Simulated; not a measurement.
# Se on Cu(100): change of the work function

Aim: the work function of Cu(100) at several coverages of Se (hollow site), and the dipole that each adsorbate carries.

Main program and level: unnamed code; plane-wave DFT, PBE, built-in PAW.

### 1. Set-up

The cell holds 4 atoms: 4 Cu. Its edges and angles: a = 2.553 Å, b = 2.553 Å, c = 23.415 Å, α = 90.0°, β = 90.0°, γ = 90.0°. Vacuum lies along c.

### 2. The clean slab

The bare slab comes first, as the zero from which every change is counted. The two lowest layers are held at bulk places and the upper ones relax. The dipole correction removes the false field that a one-sided slab makes across the periodic vacuum, so each face gets a flat vacuum level of its own.

input.yaml

```yaml
crystal:
  lattice:
    - [2.5526554801, 0.0, 0.0]
    - [0.0, 2.5526554801, 0.0]
    - [0.0, 0.0, 23.415]
  atoms:
    - { symbol: Cu, position: [0.5, 0.5, 0.3843689942] }
    - { symbol: Cu, position: [0.0, 0.0, 0.4614563314] }
    - { symbol: Cu, position: [0.5, 0.5, 0.5385436686] }
    - { symbol: Cu, position: [0.0, 0.0, 0.6156310058] }
kpoints:
  mp_grid: { grid: [12, 12, 1] }
hamiltonian:
  xc: pbe
scf:
  occupations: { method: fermi_dirac, width: 0.1 }
  convergence: { dr2_threshold: 1.0e-08 }
efield:
  axis: 3
  dipole_correction: true
  ramp_position: 0.97
  ramp_width: 0.06
relax:
  f_tol: 0.02
  max_steps: 60
  constraints: [{ sites: [0, 1] }]
output:
  write_potential: true
  write_density: true
  volumetric_format: npy
```

Run with:

```
$ dft run input.yaml --threads 4 --pin off --max-ram 6144MiB --backend cpu --events-out ev --progress --plain --runs-dir out
```

Numbers of over 12 decimals in the logs are rounded to 6 here.

Log:

```text
Engine: dft, x86_64-unknown-linux-gnu
Pseudopotentials: kind: paw
Pseudopotential: Cu, paw, valence charge 19, recommended cutoff 420 eV (normal), Cu.paw
Functional definition: PBE
  parameter kappa = 0.804
  parameter beta = 0.066725
  exchange = pbe_x(kappa = kappa, mu = beta*pi^2/3)
  correlation = pbe_c(beta = beta)
Crystal: 4 atoms, lattice volume = 152.573 Å³
Basis set: ecut = 420 eV, 3011 PW (Γ), exchange–correlation on 36×36×320 points (8 copies of the dense FFT grid, shifted against one another)
Bands: 46, of which v1, the nominal top of the filled ones, is band 38 counted from 1 (37 counted from 0)
Symmetry: 8 space group operations
k-points: 28 of 144
Non-local potential: Cu, projectors of the file, l = 0: 3, l = 1: 2, l = 2: 3, l = 3: 1
PAW form: soft (Blöchl's): semilocal exchange-correlation on the pseudo side does not see the compensation charge
PAW one-centre angular grid: Cu, 590 points (default); XC on 64 Gauss nodes
Initial density: superposition of atomic densities (neutral atoms: chi_scale 0, normalization atom), corrected by the library's trained network
Initial wavefunctions: pseudopotential atomic-orbital guess
Functional: x = pbe(κ = 0.804, μ = 0.219515), c = pbe(β = 0.066725)
SCF iter   1: F=—  HF=-26499.487320 eV  |F-HF|=—  |Δ(HF+E_count)|=         —  Δρ=1.44e-3  dr2=1.11e-2  ethr=1.77e-3  p=0.000 e·Å  D=5.79e-14 V/Å  ΔV_dip=-0.00 eV  dr2_dipole=9.35e-9  V_vac-E_F(+/−)=4.49/4.49 eV  ⟨swp⟩=8.7  Hψ=5648  notcnv=0  defer=4
efield: sawtooth ramp at fractional position 0.9700 (set: `efield.ramp_position`, or a place that a band, a saddle search or an elastic batch's reference lends), width 0.0600; the density the first Hamiltonian is built on has a dipole p = 0.000 e·Å; the dipole correction subtracts the counter field D = 5.79e-14 V/Å, which shifts the + side's vacuum level by -0.00 eV against the − side's; the planar-averaged density in the ramp window peaks in size at 3.2e-5 e/Å³
preconditioner: auto → LDOS  [metal: Δε(μ)=0.060 eV  Ē_g=8.062 eV  σ=0.100 eV  W_gap=0.15  n_scr=18 (ndim 8)  ℏωp=19.9 eV  f_vac=0.639  D(μ)=1.29/eV (n_scr^D=8)  β→1.0]
SCF iter   2: F=—  HF=-26499.492237 eV  |F-HF|=—  |Δ(HF+E_count)|=   4.92e-3  Δρ=1.83e-3  dr2=4.23e-3  ethr=1.46e-5  p=-0.000 e·Å  D=-6.14e-6 V/Å  ΔV_dip=0.00 eV  dr2_dipole=9.00e-8  V_vac-E_F(+/−)=4.58/4.58 eV  ⟨swp⟩=2.9  Hψ=2867  notcnv=0  defer=39
SCF iter   3: F=—  HF=-26499.491937 eV  |F-HF|=—  |Δ(HF+E_count)|=   3.00e-4  Δρ=1.46e-3  dr2=1.64e-3  ethr=5.57e-6  p=-0.000 e·Å  D=-3.99e-5 V/Å  ΔV_dip=0.00 eV  dr2_dipole=2.09e-7  V_vac-E_F(+/−)=4.57/4.57 eV  ⟨swp⟩=2.5  Hψ=2210  notcnv=0  defer=39
SCF iter   4: F=—  HF=-26499.491509 eV  |F-HF|=—  |Δ(HF+E_count)|=   4.28e-4  Δρ=1.91e-4  dr2=1.24e-4  ethr=2.16e-6  p=0.000 e·Å  D=2.29e-5 V/Å  ΔV_dip=-0.00 eV  dr2_dipole=3.74e-9  V_vac-E_F(+/−)=4.57/4.57 eV  ⟨swp⟩=2.0  Hψ=1832  notcnv=0  defer=39
SCF iter   5: F=—  HF=-26499.491511 eV  |F-HF|=—  |Δ(HF+E_count)|=   1.96e-6  Δρ=1.10e-4  dr2=2.44e-5  ethr=1.63e-7  p=-0.000 e·Å  D=-1.13e-5 V/Å  ΔV_dip=0.00 eV  dr2_dipole=1.49e-9  V_vac-E_F(+/−)=4.58/4.58 eV  ⟨swp⟩=2.1  Hψ=1761  notcnv=0  defer=39
SCF iter   6: F=—  HF=-26499.491508 eV  |F-HF|=—  |Δ(HF+E_count)|=   3.35e-6  Δρ=1.05e-4  dr2=1.04e-5  ethr=3.21e-8  p=0.000 e·Å  D=2.18e-5 V/Å  ΔV_dip=-0.00 eV  dr2_dipole=1.22e-8  V_vac-E_F(+/−)=4.58/4.58 eV  ⟨swp⟩=2.0  Hψ=1843  notcnv=0  defer=39
SCF iter   7: F=—  HF=-26499.491528 eV  |F-HF|=—  |Δ(HF+E_count)|=   1.95e-5  Δρ=2.79e-5  dr2=8.13e-7  ethr=1.37e-8  p=0.000 e·Å  D=4.93e-6 V/Å  ΔV_dip=-0.00 eV  dr2_dipole=1.99e-11  V_vac-E_F(+/−)=4.58/4.58 eV  ⟨swp⟩=2.1  Hψ=1730  notcnv=0  defer=39
SCF iter   8: F=—  HF=-26499.491526 eV  |F-HF|=—  |Δ(HF+E_count)|=   1.16e-6  Δρ=2.01e-5  dr2=4.07e-7  ethr=1.07e-9  p=0.000 e·Å  D=3.55e-6 V/Å  ΔV_dip=-0.00 eV  dr2_dipole=2.38e-9  V_vac-E_F(+/−)=4.58/4.58 eV  ⟨swp⟩=2.0  Hψ=1851  notcnv=0  defer=39
SCF iter   9: F=—  HF=-26499.491526 eV  |F-HF|=—  |Δ(HF+E_count)|=   1.26e-7  Δρ=8.58e-6  dr2=8.10e-8  ethr=5.36e-10  p=0.000 e·Å  D=5.19e-7 V/Å  ΔV_dip=-0.00 eV  dr2_dipole=3.87e-10  V_vac-E_F(+/−)=4.58/4.58 eV  ⟨swp⟩=2.0  Hψ=1811  notcnv=0  defer=39
SCF iter  10: F=-26499.491526 eV  HF=-26499.491526 eV  |F-HF|=5.53e-8  |Δ(HF+E_count)|=   3.75e-8  Δρ=1.16e-6  dr2=1.64e-9  ethr=1.32e-11  p=0.000 e·Å  D=2.47e-7 V/Å  ΔV_dip=-0.00 eV  dr2_dipole=7.53e-12  V_vac-E_F(+/−)=4.58/4.58 eV  ⟨swp⟩=8.1  Hψ=9198  notcnv=0
SCF 1 converged in 10 iterations: F = -26499.491526 eV  dr2 = 1.64e-9
  greatest PAW one-centre occupation: 1.000 electrons in one spin orbital (limit 2), on the Cu atom at site 3 (counted from 0), in its partial waves of l = 0
relax step   1: F+E_penalty+E_count = -26499.49152650 eV  Δ(F+E_penalty+E_count) = +0.000e0 eV  max|allowed force component| = 2.181e-1 eV/Å  Δτ_max = 0.0000 Å  (10 SCF iters, accepted)
Initial density: handed on by an earlier stage of this run
Initial wavefunctions: those handed on with the density
iter 1 solved again at ethr=4.94e-7 eV; its pass at ethr=3.10e-3 eV (dr2=3.76e-4 eV) is discarded
SCF iter   1: F=—  HF=-26499.493648 eV  |F-HF|=—  |Δ(HF+E_count)|=         —  Δρ=7.18e-4  dr2=3.81e-4  ethr=4.94e-7  p=0.000 e·Å  D=6.56e-7 V/Å  ΔV_dip=-0.00 eV  dr2_dipole=5.33e-7  V_vac-E_F(+/−)=4.58/4.58 eV  ⟨swp⟩=2.8  Hψ=4247  notcnv=0  defer=52
efield: sawtooth ramp at fractional position 0.9700 (set: `efield.ramp_position`, or a place that a band, a saddle search or an elastic batch's reference lends), width 0.0600; the density the first Hamiltonian is built on has a dipole p = 0.000 e·Å; the dipole correction subtracts the counter field D = 6.56e-7 V/Å, which shifts the + side's vacuum level by -0.00 eV against the − side's; the planar-averaged density in the ramp window peaks in size at 2.3e-5 e/Å³
preconditioner: auto → LDOS  [metal: Δε(μ)=0.090 eV  Ē_g=8.129 eV  σ=0.100 eV  W_gap=0.22  n_scr=18 (ndim 8)  ℏωp=19.9 eV  f_vac=0.638  D(μ)=1.28/eV (n_scr^D=8)  β→1.0]
SCF iter   2: F=—  HF=-26499.493463 eV  |F-HF|=—  |Δ(HF+E_count)|=   1.85e-4  Δρ=1.93e-4  dr2=8.92e-5  ethr=4.94e-7  p=0.000 e·Å  D=2.69e-4 V/Å  ΔV_dip=-0.01 eV  dr2_dipole=1.27e-5  V_vac-E_F(+/−)=4.58/4.58 eV  ⟨swp⟩=2.1  Hψ=2198  notcnv=0  defer=52
SCF iter   3: F=—  HF=-26499.493460 eV  |F-HF|=—  |Δ(HF+E_count)|=   2.64e-6  Δρ=1.84e-4  dr2=3.53e-5  ethr=1.17e-7  p=0.000 e·Å  D=1.03e-4 V/Å  ΔV_dip=-0.00 eV  dr2_dipole=5.88e-7  V_vac-E_F(+/−)=4.58/4.58 eV  ⟨swp⟩=2.0  Hψ=1859  notcnv=0  defer=52
SCF iter   4: F=—  HF=-26499.493452 eV  |F-HF|=—  |Δ(HF+E_count)|=   7.89e-6  Δρ=9.12e-5  dr2=8.66e-6  ethr=4.64e-8  p=0.000 e·Å  D=1.63e-4 V/Å  ΔV_dip=-0.00 eV  dr2_dipole=1.04e-7  V_vac-E_F(+/−)=4.58/4.58 eV  ⟨swp⟩=2.0  Hψ=1849  notcnv=0  defer=52
SCF iter   5: F=—  HF=-26499.493458 eV  |F-HF|=—  |Δ(HF+E_count)|=   5.96e-6  Δρ=2.20e-5  dr2=5.03e-7  ethr=1.14e-8  p=0.000 e·Å  D=1.56e-4 V/Å  ΔV_dip=-0.00 eV  dr2_dipole=1.16e-8  V_vac-E_F(+/−)=4.58/4.58 eV  ⟨swp⟩=2.0  Hψ=1795  notcnv=0  defer=52
SCF iter   6: F=—  HF=-26499.493458 eV  |F-HF|=—  |Δ(HF+E_count)|=   2.31e-7  Δρ=1.23e-5  dr2=1.50e-7  ethr=6.61e-10  p=0.000 e·Å  D=1.63e-4 V/Å  ΔV_dip=-0.00 eV  dr2_dipole=2.73e-9  V_vac-E_F(+/−)=4.58/4.58 eV  ⟨swp⟩=2.0  Hψ=1850  notcnv=0  defer=52
SCF iter   7: F=-26499.493458 eV  HF=-26499.493458 eV  |F-HF|=7.79e-9  |Δ(HF+E_count)|=   8.21e-8  Δρ=2.24e-6  dr2=5.36e-9  ethr=1.32e-11  p=0.000 e·Å  D=1.65e-4 V/Å  ΔV_dip=-0.00 eV  dr2_dipole=5.81e-12  V_vac-E_F(+/−)=4.58/4.58 eV  ⟨swp⟩=8.1  Hψ=9431  notcnv=0
SCF 2 converged in 7 iterations: F = -26499.493458 eV  dr2 = 5.36e-9
  greatest PAW one-centre occupation: 1.000 electrons in one spin orbital (limit 2), on the Cu atom at site 0 (counted from 0), in its partial waves of l = 0
relax step   2: F+E_penalty+E_count = -26499.49345845 eV  Δ(F+E_penalty+E_count) = -1.932e-3 eV  max|allowed force component| = 1.395e-1 eV/Å  Δτ_max = 0.0117 Å  (7 SCF iters, accepted)
SCF iter   1: F=—  HF=-26499.495301 eV  |F-HF|=—  |Δ(HF+E_count)|=         —  Δρ=1.19e-3  dr2=9.92e-4  ethr=1.36e-5  p=0.000 e·Å  D=1.65e-4 V/Å  ΔV_dip=-0.00 eV  dr2_dipole=3.17e-9  V_vac-E_F(+/−)=4.58/4.58 eV  ⟨swp⟩=3.2  Hψ=3121  notcnv=0  defer=52
efield: sawtooth ramp at fractional position 0.9700 (set: `efield.ramp_position`, or a place that a band, a saddle search or an elastic batch's reference lends), width 0.0600; the density the first Hamiltonian is built on has a dipole p = 0.000 e·Å; the dipole correction subtracts the counter field D = 1.65e-4 V/Å, which shifts the + side's vacuum level by -0.00 eV against the − side's; the planar-averaged density in the ramp window peaks in size at 2.2e-5 e/Å³
preconditioner: auto → LDOS  [metal: Δε(μ)=0.088 eV  Ē_g=8.129 eV  σ=0.100 eV  W_gap=0.21  n_scr=18 (ndim 8)  ℏωp=19.9 eV  f_vac=0.638  D(μ)=1.29/eV (n_scr^D=8)  β→1.0]
SCF iter   2: F=—  HF=-26499.494833 eV  |F-HF|=—  |Δ(HF+E_count)|=   4.69e-4  Δρ=3.85e-4  dr2=2.55e-4  ethr=1.31e-6  p=0.000 e·Å  D=5.86e-4 V/Å  ΔV_dip=-0.01 eV  dr2_dipole=3.47e-5  V_vac-E_F(+/−)=4.57/4.58 eV  ⟨swp⟩=2.0  Hψ=2546  notcnv=0  defer=52
SCF iter   3: F=—  HF=-26499.494801 eV  |F-HF|=—  |Δ(HF+E_count)|=   3.15e-5  Δρ=4.05e-4  dr2=1.71e-4  ethr=3.36e-7  p=0.000 e·Å  D=4.58e-4 V/Å  ΔV_dip=-0.01 eV  dr2_dipole=3.20e-6  V_vac-E_F(+/−)=4.57/4.58 eV  ⟨swp⟩=2.2  Hψ=2080  notcnv=0  defer=52
SCF iter   4: F=—  HF=-26499.494779 eV  |F-HF|=—  |Δ(HF+E_count)|=   2.19e-5  Δρ=6.85e-5  dr2=6.36e-6  ethr=2.25e-7  p=0.000 e·Å  D=4.56e-4 V/Å  ΔV_dip=-0.01 eV  dr2_dipole=2.49e-7  V_vac-E_F(+/−)=4.57/4.58 eV  ⟨swp⟩=2.0  Hψ=1803  notcnv=0  defer=52
SCF iter   5: F=—  HF=-26499.494796 eV  |F-HF|=—  |Δ(HF+E_count)|=   1.66e-5  Δρ=2.59e-5  dr2=9.68e-7  ethr=8.37e-9  p=0.000 e·Å  D=4.76e-4 V/Å  ΔV_dip=-0.01 eV  dr2_dipole=9.10e-8  V_vac-E_F(+/−)=4.57/4.58 eV  ⟨swp⟩=2.9  Hψ=1992  notcnv=0  defer=52
SCF iter   6: F=—  HF=-26499.494796 eV  |F-HF|=—  |Δ(HF+E_count)|=   1.95e-7  Δρ=7.49e-6  dr2=6.43e-8  ethr=1.27e-9  p=0.000 e·Å  D=4.75e-4 V/Å  ΔV_dip=-0.01 eV  dr2_dipole=4.68e-9  V_vac-E_F(+/−)=4.57/4.58 eV  ⟨swp⟩=2.0  Hψ=1717  notcnv=0  defer=52
SCF iter   7: F=—  HF=-26499.494796 eV  |F-HF|=—  |Δ(HF+E_count)|=   2.24e-7  Δρ=3.82e-6  dr2=1.47e-8  ethr=1.32e-11  p=0.000 e·Å  D=4.89e-4 V/Å  ΔV_dip=-0.01 eV  dr2_dipole=1.11e-10  V_vac-E_F(+/−)=4.57/4.58 eV  ⟨swp⟩=9.8  Hψ=8980  notcnv=0
SCF iter   8: F=—  HF=-26499.494796 eV  |F-HF|=—  |Δ(HF+E_count)|=   7.58e-8  Δρ=3.62e-6  dr2=1.52e-8  ethr=1.32e-11  p=0.000 e·Å  D=4.94e-4 V/Å  ΔV_dip=-0.01 eV  dr2_dipole=3.71e-10  V_vac-E_F(+/−)=4.57/4.58 eV  ⟨swp⟩=9.1  Hψ=8386  notcnv=0
SCF iter   9: F=-26499.494796 eV  HF=-26499.494796 eV  |F-HF|=1.32e-9  |Δ(HF+E_count)|=   1.28e-8  Δρ=1.23e-6  dr2=2.57e-9  ethr=1.32e-11  p=0.000 e·Å  D=4.96e-4 V/Å  ΔV_dip=-0.01 eV  dr2_dipole=1.01e-10  V_vac-E_F(+/−)=4.57/4.58 eV  ⟨swp⟩=6.8  Hψ=8432  notcnv=0
SCF 3 converged in 9 iterations: F = -26499.494796 eV  dr2 = 2.57e-9
relax step   3: F+E_penalty+E_count = -26499.49479638 eV  Δ(F+E_penalty+E_count) = -1.338e-3 eV  max|allowed force component| = 2.096e-3 eV/Å  Δτ_max = 0.0196 Å  (9 SCF iters, accepted)
NSCF: frozen V_eff on 28 k-points
the band table was solved once a step of the walk had ended and its energy, with any forces and stress, was formed, with the checks that follow a solve (6804 applications of the Hamiltonian). They found nothing against the state; the energy, forces and stress were not computed again (output.eigenvalues in the input reference)
WARN: The output density's exchange-correlation potential varies sharply where the density is thin. Do not read a vacuum level from v_tot or v_xc, or from such a field of the output density. On a cell that repeats whose density bears no net charge and no dipole along the vacuum's axis use v_es (v_loc + v_h of the components); under efield.dipole_correction with no amplitude use v_es + v_field, which holds any externa [...]
SCF converged after 9 iterations
Free energy (F): -26499.494796 eV
Harris-Foulkes:  -26499.494796 eV  (|F-HF|=1.32e-9)
Internal energy: -26499.450325 eV  (E = F + TS)
E sigma→0 (E₀):  -26499.472561 eV
Entropy (-TS):   -0.044472 eV (-11.118 meV/atom)
Fermi energy:    2.077824 eV
Dipole field:    D = 0.000480 V/Å  (p = 0.000405 e·Å, saw-weighted, corrected)
Work function:   Φ+ = 4.5707 eV   Φ− = 4.5819 eV
Levels:          The Fermi level and band energies are counted from a zero that moves with the ramp; work functions are not
--- Per-component energies (eV) ---
  E_band       = -2536.166483
  E_kinetic    = 1198.309528
  E_local      = -168854.317124  (includes V_loc(G=0)·N_el)
  E_nonlocal   = 1567.140432
  E_hartree    = 82915.850948
  E_xc         = -355.051919
  E_vxc        = -457.887175  (∫ρ·V_xc dr)
  E_paw        = -6658.907342  (= ΣΔE_a)
  E_vpaw       = -1821.114881  (= ΣTr[D̂ρ^β])
  E_aug_tail   = 0.001125  (compensation charges beyond the density's cutoff)
  E_efield     = 0.000000  (sawtooth field / dipole correction)
  E_vefield    = -0.000313  (∫n·V_field dr)
  E_ewald      = 63687.524026
  E_smearing   = -0.044472  (= −TS)
  E_closure    = -0.000000  (closes the sum)
  Σ components = -26499.494796   (vs F -26499.494796, Δ=0.00e0)
--- Forces (eV/Å), atoms counted from 1 ---
  atom   1  Cu     0.00000000     0.00000000     0.10441413
  atom   2  Cu     0.00000000     0.00000000    -0.10661286
  atom   3  Cu    -0.00000000     0.00000000     0.00010978
  atom   4  Cu     0.00000000     0.00000000     0.00209605
  max |Σ_I F_I| component: 7.09e-6 eV/Å
--- Band table (eV; the first three rows and the last of 28) ---
  k-point 0: bands = [... 34 lower, 0.3997, 0.6183, 0.6474, 0.6474, 0.6479, 1.6164, 3.1949, 6.4525, ... 4 higher]
  k-point 1: bands = [... 34 lower, 0.4671, 0.5052, 0.5494, 0.6055, 0.6780, 1.9009, 3.5303, 6.6065, ... 4 higher]
  k-point 2: bands = [... 34 lower, 0.4625, 0.4862, 0.5546, 0.6159, 0.6727, 2.5350, 4.3478, 7.0666, ... 4 higher]
  k-point 27: bands = [... 34 lower, 1.0039, 1.0231, 4.5597, 4.5597, 6.7457, 6.7457, 9.5125, 9.5174, ... 4 higher]
--- Relaxed structure (3 steps of the walk, 3 accepted, 0 SCFs on fresh bases) ---
  F+E_penalty+E_count = -26499.49479638 eV   max|allowed force component| = 2.096e-3 eV/Å
  atoms:
    - { symbol: Cu, position: [0.5, 0.5, 0.384369] }
    - { symbol: Cu, position: [0.0, 0.0, 0.461456] }
    - { symbol: Cu, position: [0.5, 0.5, 0.539882] }
    - { symbol: Cu, position: [0, 0.0, 0.615758] }
```

Wall time 13 s (4 threads of Intel Xeon Platinum 8375C at 2.90GHz (Ice Lake), shared host); peak memory 0.62 GiB; 45 s of CPU time.

Relaxation path:

| step | energy less that of the first step (eV) | largest force component (eV/Å) |
| --- | --- | --- |
| 1 | 0.0000 | 0.2181 |
| 2 | -0.0019 | 0.1395 |
| 3 | -0.0033 | 0.0021 |

Forces are held to the 8 operations that the run works with; a distortion that breaks them can't arise in this run.

The atoms that moved most (Å):

| atom | dx | dy | dz | length |
| --- | --- | --- | --- | --- |
| Cu3 | 0.000 | 0.000 | 0.031 | 0.031 |

This step gave:

| Quantity | Value |
| --- | --- |
| energy at zero smearing | -26499.4726 eV |
| work function, upper face | 4.571 eV |
| dipole along the normal | 4.05e-4 e·Å |

Running mean over 1.805 Å of the planar mean; the ramp of the sawtooth is left out. Table of electron's electrostatic potential energy less the Fermi level by z:

z (Å), electron's electrostatic potential energy less the Fermi level (eV) and a bar from the least value:
```
        3       4.58 ##############################
        4       4.58 ##############################
        5       4.58 ##############################
        6       4.54 ##############################
        7       4.10 #############################
        8      -1.44 #################
        9      -8.30 #
       10      -8.72 
       11      -8.72 
       12      -8.55 #
       13      -8.94 
       14      -8.80 
       15      -5.53 ########
       16       3.08 ###########################
       17       4.46 ##############################
       18       4.56 ##############################
       19       4.57 ##############################
       20       4.57 ##############################
```

The relaxation took 3 steps and lowered the energy by 0.0033 eV; the largest force on the free atoms ends at 0.0021 eV/Å.

The work function of the upper face is 4.57 eV.

(Continued in part 2 of 3.)

[Logs are printed without paths, hosts, clocks, repeated set-up lines and the standing remarks that a program may print on its own settings, such as how far it seeks lower states.]

[Hosts, paths, dates, database ids (printed as entryN), source tags and the programs' standing remarks are cut or masked in the printed files.]

[Maps of the electrostatic potential energy from the program leave out the sawtooth potential of an applied field or a dipole correction, so their vacuum need not be flat; planar profiles and work functions include it.]
